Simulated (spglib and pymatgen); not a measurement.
# K$_{3}$WF$_{6}$ in Fm-3m

Space group Fm-3m (No. 225); a = 9.030 Å, b = 9.030 Å, c = 9.030 Å, α = 90.00°, β = 90.00°, γ = 90.00°

| atom | site | symmetry | x | y | z |
|---|---|---|---|---|---|
| K | 8c | -43m | 0.2500 | 0.2500 | 0.2500 |
| K | 4b | m-3m | 0.5000 | 0.5000 | 0.5000 |
| W | 4a | m-3m | 0.0000 | 0.0000 | 0.0000 |
| F | 24e | 4m.m | 0.0000 | 0.0000 | 0.2281 |

### Question
Do the factor-group analysis of the Γ-point phonons.

### Answer
Point group m-3m, 10 atoms in the primitive cell, 30 modes. Γ = A1g + Eg + T1g + 2T2g + 5T1u + T2u. Acoustic: T1u. IR active: 4T1u. Raman active: A1g + Eg + 2T2g. Silent: T1g + T2u. (Labels as in phonopy's character tables, standard setting.)

Coordinates from mp-555403 of the Materials Project (computed, not measured). Worked out with spglib and pymatgen to 0.01 Å.
